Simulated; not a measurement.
# Stack of Hf2NS2 MXene under Zr2CCl2 MXene, shifted by two thirds of the diagonal in a perpendicular field, part 2 of 3

Aim: how the stack of Hf2NS2 MXene under Zr2CCl2 MXene, shifted by two thirds of the diagonal screens a field along its normal, and what the field does to its bands. A positive field points along +c.

Plane-wave DFT, PBEsol-D3(BJ), built-in PAW.

So far. Step 2 (Relaxation): The lattice constant a goes from 3.253 to 3.354 Å.

## 3. Single point, field 0, start network

A sawtooth potential applies the field, turning back in the middle of the vacuum. With the dipole correction the typed value is the field outside the slab. The induced dipole is small, so the SCF threshold is tight.

The cell differs from the one that the last finished run ended in (c 61.831 → 32.270 Å).

input.yaml

```yaml
crystal:
  lattice:
    - [3.3536097887, 0.0, 0.0]
    - [-1.6768048943, 2.9043112714, 0.0]
    - [0.0, 0.0, 32.2703746445]
  atoms:
    - { symbol: S, position: [0.3333333333, 0.6666666667, 0.2788935703] }
    - { symbol: Hf, position: [0.6666666667, 0.3333333333, 0.3271079849] }
    - { symbol: "N", position: [0.0, 0.0, 0.3660876411] }
    - { symbol: Hf, position: [0.3333333333, 0.6666666667, 0.404830401] }
    - { symbol: S, position: [0.6666666667, 0.3333333333, 0.4530934278] }
    - { symbol: Cl, position: [0.0, 0.0, 0.5373123193] }
    - { symbol: Zr, position: [0.3333333333, 0.6666666667, 0.5913984306] }
    - { symbol: C, position: [0.6666666667, 0.3333333333, 0.6288192803] }
    - { symbol: Zr, position: [0.0, 0.0, 0.665987266] }
    - { symbol: Cl, position: [0.3333333333, 0.6666666667, 0.7211064297] }
kpoints:
  mp_grid: { grid: [18, 18, 1] }
  band_path:
    path: [[0, 0, 0], [0.5, 0, 0], [0.33333333, 0.33333333, 0], [0, 0, 0]]
    npoints: 16
hamiltonian:
  xc: pbesol
  dispersion: d3bj
scf:
  occupations: { method: fermi_dirac, width: 0.02585 }
  convergence: { dr2_threshold: 1.0e-10 }
efield:
  axis: 3
  dipole_correction: true
  ramp_position: 0.97
  ramp_width: 0.06
  amplitude: 0
output:
  dos: { projected: true, e_range: [-6, 5] }
  bader: true
  write_potential: true
  write_density: true
  volumetric_format: npy
  elf: true
```

Run with:

```
$ dft run input.yaml --threads 4 --pin off --max-ram 12288MiB --backend cpu --events-out ev --progress --plain --runs-dir out
```

Numbers of over 12 decimals in the logs are rounded to 6 here.

What it wrote:

```text
[...]
Crystal: 10 atoms, lattice volume = 314.311 Å³
Basis set: ecut = 420 eV, 6215 PW (Γ)
Bands: 67, of which v1, the nominal top of the filled ones, is band 56 counted from 1 (55 counted from 0)
Symmetry: 6 space group operations
[...]
k-points: 37 of 324 (time reversal used)
[...]
SCF iter   1: F=—  HF=-43989.004581 eV  |F-HF|=—  |Δ(HF+E_count)|=         —  Δρ=6.50e-3  dr2=3.26e-1  ethr=1.77e-3  p=0.055 e·Å  D=3.17e-2 V/Å  ΔV_dip=-1.02 eV  dr2_dipole=4.91e-3  V_vac-E_F(+/−)=4.92/5.94 eV  ⟨swp⟩=8.6  Hψ=11637  notcnv=0  defer=13
efield: sawtooth ramp at fractional position 0.9700 (set: `efield.ramp_position`, or a place that a band, a saddle search or an elastic batch's reference lends), width 0.0600; the density the first Hamiltonian is built on has a dipole p = 0.055 e·Å; the dipole correction subtracts the counter field D = 3.17e-2 V/Å, which shifts the + side's vacuum level by -1.02 eV against the − side's; the planar-averaged density in the ramp window peaks in size at 2.5e-5 e/Å³
[...]
SCF iter   2: F=—  HF=-43988.987445 eV  |F-HF|=—  |Δ(HF+E_count)|=   1.71e-2  Δρ=5.25e-3  dr2=1.59e-1  ethr=2.94e-4  p=0.114 e·Å  D=6.58e-2 V/Å  ΔV_dip=-2.12 eV  dr2_dipole=5.55e-3  V_vac-E_F(+/−)=3.63/5.75 eV  ⟨swp⟩=3.8  Hψ=5000  notcnv=0  defer=116
[...]
SCF iter  12: F=-43988.953424 eV  HF=-43988.953424 eV  |F-HF|=2.26e-10  |Δ(HF+E_count)|=  5.82e-10  Δρ=1.15e-7  dr2=3.75e-11  ethr=1.00e-12  p=0.083 e·Å  D=4.75e-2 V/Å  ΔV_dip=-1.53 eV  dr2_dipole=3.84e-12  V_vac-E_F(+/−)=4.16/5.69 eV  ⟨swp⟩=13.3  Hψ=11073  notcnv=0
SCF 1 converged in 12 iterations: F = -43988.953424 eV  dr2 = 3.75e-11
[...]
NSCF: frozen V_eff on 49 k-points
efield: sawtooth ramp at fractional position 0.9700 (kept from the solve that this one continues, or follows in the run), width 0.0600; the density the first Hamiltonian is built on has a dipole p = 0.083 e·Å; the dipole correction subtracts the counter field D = 4.75e-2 V/Å, which shifts the + side's vacuum level by -1.53 eV against the − side's; the planar-averaged density in the ramp window peaks in size at 1.4e-7 e/Å³
[...]
SCF converged after 12 iterations
Free energy (F): -43988.953424 eV
[...]
Internal energy: -43988.946015 eV  (E = F + TS)
E sigma→0 (E₀):  -43988.949720 eV
Entropy (-TS):   -0.007409 eV (-0.741 meV/atom)
Fermi energy:    4.798471 eV
Dipole field:    D = 0.047542 V/Å  (p = 0.082581 e·Å, saw-weighted, corrected)
Work function:   Φ+ = 4.1556 eV   Φ− = 5.6898 eV
Levels:          The Fermi level and band energies are counted from a zero that moves with the ramp; work functions are not
[...]
--- Band table (eV; the first three rows and the last of 37) ---
  k-point 0: bands = [... 52 lower, 4.1649, 4.1649, 4.8295, 4.8295, 5.1247, 5.4519, 5.4519, 5.8232, ... 7 higher]
  k-point 1: bands = [... 52 lower, 3.8212, 4.0115, 4.7290, 4.9034, 5.1633, 5.4287, 5.6223, 5.9143, ... 7 higher]
  k-point 2: bands = [... 52 lower, 3.3923, 3.7228, 4.4386, 5.1115, 5.1465, 5.3026, 5.9636, 6.1807, ... 7 higher]
  k-point 36: bands = [... 52 lower, 1.7501, 1.9762, 5.3632, 5.8407, 5.8791, 6.3234, 6.3626, 6.9804, ... 7 higher]
--- Bader charges: 10 sites ---
  site symbol  charge [e]  shift [e]
     0      S     -0.9941     0.0001
     1     Hf      1.9220     0.0005
     2      N     -1.8643     0.0009
     3     Hf      1.9145     0.0005
     4      S     -1.0221     0.0001
     5     Cl     -0.6712     0.0004
     6     Zr      1.7528     0.0012
     7      C     -2.0841     0.0015
     8     Zr      1.7368     0.0011
     9     Cl     -0.6904     0.0004
  estimated error of the sums over rays = 8.8e-4 e
```

Run time: 71 s. Hardware: 4 threads of Arm Neoverse V1, shared host; peak memory 1.4 GiB; 4.6 min of CPU time.

Numbers from this step:

```yaml
energy_at_zero_smearing: -43988.9497 eV
work_function_upper_face: 4.156 eV
work_function_lower_face: 5.690 eV
dipole_along_the_normal: 0.08258 e·Å
step_between_the_vacuum_levels: -1.534 eV
```

Running mean over a fixed 2.5 Å (it still follows the layers) of the planar mean; the ramp of the sawtooth is left out. Table of electron's electrostatic potential energy less the Fermi level by z:

```tsv
z (Å)	electron's electrostatic potential energy less the Fermi level (eV)
4	5.69
5	5.69
6	5.67
7	5.14
8	1.09
9	-4.13
10	-8.90
11	-9.64
12	-9.87
13	-9.45
14	-8.04
15	-2.38
16	-0.623
17	-2.82
18	-9.04
19	-10.4
20	-11.6
21	-11.2
22	-10.3
23	-6.24
24	-1.56
25	3.04
26	4.12
27	4.15
28	4.16
```

The density of states has structure finer than the step of the table below, so its rows give means over 0.2 eV, whole bins alone (the curve runs from -6 to 1.99 eV). Peaks (eV: height): -5.72: 16.8, -4.90: 20.8, -4.81: 22.7, -4.07: 24.4, -3.41: 16.1, -3.19: 14.7, -3.13: 15.2.

The density of states by energy, zero at the Fermi level; means over each step:

```tsv
energy (eV)	density of states (states/eV a cell)
-5.8	9.22
-5.6	9.37
-5.4	7.41
-5.2	5.24
-5.0	5.69
-4.8	13.3
-4.6	7.26
-4.4	5.93
-4.2	3.85
-4.0	11.4
-3.8	5.20
-3.6	5.72
-3.4	11.1
-3.2	9.84
-3.0	8.18
-2.8	6.28
-2.6	3.92
-2.4	4.86
-2.2	5.68
-2.0	4.54
-1.8	4.00
-1.6	3.20
-1.4	1.99
-1.2	1.68
-1.0	2.18
-0.8	2.56
-0.6	1.88
-0.4	1.71
-0.2	1.62
0.0	2.83
0.2	2.00
0.4	3.18
0.6	2.20
0.8	2.37
1.0	2.86
1.2	2.22
1.4	2.42
1.6	2.53
1.8	3.65
```

Projected DOS per atom over height of the atomic layer and energy from the Fermi level. Layers: S Hf N Hf S Cl Zr C Zr Cl from below.

Ten even steps from '0' (0.02 states/eV) to '9' (3.16 states/eV), each cell a mean:
```
0202001020
0101001010
0101001010
0101001010
0101001010
0001001020
0000000000
0000001010
0000001010
1000101010
4100200000
5111500000
4101400000
4101511410
3101413830
1000112621
4212411311
2101230003
0292061016
0131030003
0151040017
0121181016
```
Columns: height of the atomic layer (Å) from 9 to 23.3 (not evenly spaced); rows upwards: energy from the Fermi level (eV) from -5.96 to 1.96.

Electronic bands along the path, in eV, zero at the Fermi level:

```tsv
point	band 52	band 53	band 54	band 55	band 56	band 57	band 58	band 59
Γ	-1.80	-0.63	-0.63	0.03	0.03	0.33	0.65	0.65
halfway	-2.02	-2.00	-1.52	-1.37	-0.57	1.03	1.26	1.93
M	-2.43	-2.24	-2.17	-1.68	-1.20	1.75	2.07	3.11
halfway	-2.98	-2.79	-2.38	-1.08	-0.06	1.80	2.32	2.51
K	-3.14	-3.05	-2.82	0.56	1.04	1.08	1.52	1.56
halfway	-2.55	-2.31	-2.01	-0.71	-0.04	0.44	0.79	1.91
Γ	-1.80	-0.63	-0.63	0.03	0.03	0.33	0.65	0.65
```

ELF in the ca plane at fractional y = 0.667, with atoms of S and Hf and Zr and Cl within 0.2 Å of it. It is the smooth field of the valence electrons, not physical close to the nuclei.

Ten even steps from '0' (0.00) to '9' (0.89), each cell a mean:
```
12125642136888730378874112576323311232100000
22225642247888730378884213676323310111000000
11125421124787620268862112356322113566421000
21123224532455310135531465324321137999864100
52221168983122100001114877722321269889986310
64221279995111000000016834841332378648997310
63221279985111000000015856831332279768996310
41122147762243200023312688523321148999985200
11124312223677510156652233245321115888752000
```
Columns run along c (16.0 Å, from fractional 0.32 to 0.81 of the cell), rows up along a (3.4 Å). Atoms in or near the plane, at fractional coordinates: Hf at (0.40, 0.33), Zr at (0.59, 0.33), Cl at (0.72, 0.33).

Valence density in the ca plane at fractional y = 0.667, with atoms of S and Hf and Zr and Cl within 0.2 Å of it. It is the smooth field of the valence electrons, not physical close to the nuclei.

Ten steps, logarithmic in the rise over the least value, from '0' (0 e/Å³) to '9' (28 e/Å³), each cell a mean:
```
22212111111221100012211111112222210000000000
22222111111221100012211001122222210000000000
12111111111111100011111111111111111111000000
11111124432111000001111233211111112232100000
11001257873100000000012455421100113444210000
11001269985100000000013555521000123323310000
11001268984100000000013555521100123434310000
11011136652110000000112344311111112333210000
11111112221111000011111122111111111221100000
```
Columns run along c (16.0 Å, from fractional 0.32 to 0.81 of the cell), rows up along a (3.4 Å). Atoms in or near the plane, at fractional coordinates: Hf at (0.40, 0.33), Zr at (0.59, 0.33), Cl at (0.72, 0.33).

Electrostatic potential energy in the ca plane at fractional y = 0.667, with atoms of S and Hf and Zr and Cl within 0.2 Å of it. With pseudopotentials it is smooth inside the atoms' cores, unlike the true potential.

Ten even steps from '0' (-33 eV) to '9' (10 eV), each cell a mean:
```
99999999999999999999987655788888888788999887
99999999999999999999987645788888888778999877
99999999999999999999888766788877788889999988
99999999999999999986567777888632368899999998
99999999999999999851015888887300037899999998
99999999999999999830203888886100016899999998
99999999999999999840104888886200026899999998
99999999999999999973236888887510147899999998
99999999999999999998788777788765678889999988
```
Columns run along c (16.0 Å, from fractional 0.06 to 0.55 of the cell; values clipped at the 3rd and 97th percentile), rows up along a (3.4 Å). Atoms in or near the plane, at fractional coordinates: S at (0.28, 0.33), Hf at (0.40, 0.33).

The work function of the upper face is 4.16 eV.

## 4. Atoms held, field 0.1 V/Å

input.yaml, as its differences from that of step 3:

```diff
@@ -30,8 +30,6 @@
   dipole_correction: true
-  ramp_position: 0.97
-  ramp_width: 0.06
-  amplitude: 0
+  ramp_position: 0.9603
+  ramp_width: 0.0784
+  amplitude: 0.1
 output:
-  dos: { projected: true, e_range: [-6, 5] }
-  bader: true
   write_potential: true
@@ -39,2 +37 @@
   volumetric_format: npy
-  elf: true
```

What it wrote:

```text
[...]
Crystal: 10 atoms, lattice volume = 314.311 Å³
Basis set: ecut = 420 eV, 6215 PW (Γ)
Bands: 67, of which v1, the nominal top of the filled ones, is band 56 counted from 1 (55 counted from 0)
Symmetry: 6 space group operations
[...]
k-points: 37 of 324 (time reversal used)
[...]
k-point 0: bands = [... 52 lower, 4.1522, 4.1522, 4.8237, 4.8237, 5.1213, 5.4425, 5.4425, 5.8125, ... 7 higher]
  k-point 1: bands = [... 52 lower, 3.8083, 3.9989, 4.7234, 4.8977, 5.1599, 5.4189, 5.6127, 5.9036, ... 7 higher]
  k-point 2: bands = [... 52 lower, 3.3763, 3.7100, 4.4335, 5.1060, 5.1367, 5.2992, 5.9538, 6.1698, ... 7 higher]
  k-point 36: bands = [... 52 lower, 1.7440, 1.9517, 5.3608, 5.8380, 5.8728, 6.3151, 6.3510, 6.9693, ... 7 higher]
[key lines of the parts left out:]
SCF converged after 16 iterations
Free energy (F): -43988.965936 eV
Fermi energy:    4.789537 eV
Dipole field:    D = 0.096526 V/Å  (p = 0.167665 e·Å, saw-weighted, corrected)
```

Wall time 59 s (4 threads); peak memory 1.3 GiB.

The dipole is 0.168 e·Å, 0.0851 e·Å from its value without field.

## 5. Single point, field -0.1 V/Å

input.yaml, as its differences from that of step 4:

```diff
@@ -32,3 +32,3 @@
   ramp_width: 0.0784
-  amplitude: 0.1
+  amplitude: -0.1
 output:
```

What it wrote:

```text
[...]
Crystal: 10 atoms, lattice volume = 314.311 Å³
Basis set: ecut = 420 eV, 6215 PW (Γ)
Bands: 67, of which v1, the nominal top of the filled ones, is band 56 counted from 1 (55 counted from 0)
Symmetry: 6 space group operations
[...]
k-points: 37 of 324 (time reversal used)
[...]
k-point 0: bands = [... 52 lower, 4.1756, 4.1756, 4.8334, 4.8334, 5.1262, 5.4592, 5.4592, 5.8318, ... 7 higher]
  k-point 1: bands = [... 52 lower, 3.8322, 4.0221, 4.7326, 4.9072, 5.1648, 5.4364, 5.6299, 5.9230, ... 7 higher]
  k-point 2: bands = [... 52 lower, 3.4064, 3.7336, 4.4419, 5.1152, 5.1542, 5.3040, 5.9714, 6.1896, ... 7 higher]
  k-point 36: bands = [... 52 lower, 1.7542, 1.9986, 5.3637, 5.8415, 5.8835, 6.3298, 6.3722, 6.9894, ... 7 higher]
[key lines of the parts left out:]
SCF converged after 16 iterations
Free energy (F): -43988.949420 eV
Fermi energy:    4.805429 eV
Dipole field:    D = -0.001434 V/Å  (p = -0.002491 e·Å, saw-weighted, corrected)
```

It took 60 s on 4 threads; peak memory 1.3 GiB; 3.9 min of CPU time.

The dipole is -0.00249 e·Å, -0.0851 e·Å from its value without field.

## 6. Atoms held, field 0.5 V/Å

input.yaml, as its differences from that of step 5:

```diff
@@ -30,5 +30,5 @@
   dipole_correction: true
-  ramp_position: 0.9603
-  ramp_width: 0.0784
-  amplitude: -0.1
+  ramp_position: 0.9097
+  ramp_width: 0.1796
+  amplitude: 0.5
 output:
```

What it wrote:

```text
[...]
Crystal: 10 atoms, lattice volume = 314.311 Å³
Basis set: ecut = 420 eV, 6215 PW (Γ)
Bands: 67, of which v1, the nominal top of the filled ones, is band 56 counted from 1 (55 counted from 0)
Symmetry: 6 space group operations
[...]
k-points: 37 of 324 (time reversal used)
[...]
k-point 0: bands = [... 52 lower, 4.0999, 4.0999, 4.8001, 4.8001, 5.1064, 5.4030, 5.4030, 5.7668, ... 7 higher]
  k-point 1: bands = [... 52 lower, 3.7551, 3.9471, 4.7008, 4.8744, 5.1452, 5.3778, 5.5722, 5.8577, ... 7 higher]
  k-point 2: bands = [... 52 lower, 3.3111, 3.6576, 4.4123, 5.0832, 5.0952, 5.2848, 5.9124, 6.1228, ... 7 higher]
  k-point 36: bands = [... 52 lower, 1.7182, 1.8518, 5.3502, 5.8265, 5.8471, 6.2796, 6.3023, 6.9226, ... 7 higher]
[key lines of the parts left out:]
SCF converged after 15 iterations
Free energy (F): -43989.101063 eV
Fermi energy:    4.752313 eV
Dipole field:    D = 0.292453 V/Å  (p = 0.507989 e·Å, saw-weighted, corrected)
```

Wall time 62 s (4 threads); peak memory 1.3 GiB.

The dipole is 0.508 e·Å, 0.425 e·Å from its value without field.

## 7. Single point, field -0.3 V/Å

input.yaml, as its differences from that of step 6:

```diff
@@ -30,6 +30,8 @@
   dipole_correction: true
-  ramp_position: 0.9097
-  ramp_width: 0.1796
-  amplitude: 0.5
+  ramp_position: 0.9581
+  ramp_width: 0.0828
+  amplitude: -0.3
 output:
+  dos: { projected: true, e_range: [-6, 5] }
+  bader: true
   write_potential: true
@@ -37 +39,2 @@
   volumetric_format: npy
+  elf: true
```

What it wrote:

```text
[...]
Crystal: 10 atoms, lattice volume = 314.311 Å³
Basis set: ecut = 420 eV, 6215 PW (Γ)
Bands: 67, of which v1, the nominal top of the filled ones, is band 56 counted from 1 (55 counted from 0)
Symmetry: 6 space group operations
[...]
k-points: 37 of 324 (time reversal used)
[...]
--- Bader charges: 10 sites ---
  site symbol  charge [e]  shift [e]
     0      S     -0.9808     0.0000
     1     Hf      1.9236     0.0005
     2      N     -1.8635     0.0009
     3     Hf      1.9150     0.0005
     4      S     -1.0218     0.0001
     5     Cl     -0.6712     0.0004
     6     Zr      1.7525     0.0012
     7      C     -2.0834     0.0015
     8     Zr      1.7300     0.0011
     9     Cl     -0.7002     0.0004
  estimated error of the sums over rays = 9.0e-4 e
[key lines of the parts left out:]
SCF converged after 16 iterations
Free energy (F): -43988.966937 eV
Fermi energy:    4.819567 eV
Dipole field:    D = -0.099415 V/Å  (p = -0.172684 e·Å, saw-weighted, corrected)
```

The job ended after 80 s (4 threads; peak memory 1.4 GiB).

The dipole is -0.173 e·Å, -0.255 e·Å from its value without field.

## 8. Response, atoms held

This step: plane-wave DFT, PBEsol-D3(BJ), built-in PAW; response to a field along the normal, atoms held.

The dipoles give the slope, and the difference of two potentials shows where the field is screened.

Numbers from this step:

```
equivalent conductor thickness p/(ε₀AE) : 15.81 Å
distance between the outer atoms        : 14.27 Å
```

Dipole of the cell against applied field:

```tsv
applied field (V/Å)	dipole of the cell (e·Å)
-0.300	-0.173
-0.100	-0.00249
0.000	0.0826
0.100	0.168
0.500	0.508
```

Local field over the applied field, running mean. From the potentials at -0.1 and 0.1 V/Å; running mean over 2.5 Å. The local field over applied field by z:

```tsv
z (Å)	local field over applied field
5	0.998
6	0.979
7	0.840
8	0.507
9	0.174
10	0.0513
11	0.0398
12	0.0229
13	0.00353
14	0.00119
15	-0.00314
16	-0.00690
17	-0.00743
18	-0.00126
19	1.4e-4
20	0.00640
21	0.0546
22	0.102
23	0.202
24	0.465
25	0.800
26	0.971
27	0.997
28	1.000
```

Electrons, planar mean, per unit field. Table of induced electron density by z:

```tsv
z (Å)	induced electron density (e/Å³ per V/Å)
5	7.5e-6
6	8.9e-5
7	8.6e-4
8	0.00376
9	6.6e-4
10	-5.6e-4
11	1.6e-4
12	3.4e-4
13	3.0e-5
14	2.9e-5
15	3.3e-5
16	2.5e-5
17	-5.2e-5
18	1.5e-5
19	-1.1e-5
20	-2.7e-5
21	-1.4e-4
22	-4.7e-4
23	-1.8e-4
24	-0.00360
25	-0.00118
26	-1.2e-4
27	-1.0e-5
28	-8.7e-7
```

By hand: between -0.1 and 0.1 V/Å the dipole changes by 0.1702 e·Å, a slope of 0.8508 e·Å²/V. A perfect conductor of thickness t has p = ε₀AEt, so t = 180.95 × 0.8508 / 9.740 = 15.81 Å (e/ε₀ = 180.95 V·Å, A in Å²).

The induced dipole is that of a conductor 15.81 Å thick.

(Part 2 of 3 ends here.)

[Logs are printed without paths, hosts, clocks, repeated set-up lines and the standing remarks that a program may print on its own settings, such as how far it seeks lower states.]

[Hosts, paths, dates, database ids (printed as entryN), source tags and the programs' standing remarks are cut or masked in the printed files.]

[Maps of the electrostatic potential energy from the program leave out the sawtooth potential of an applied field or a dipole correction, so their vacuum need not be flat; planar profiles and work functions include it.]
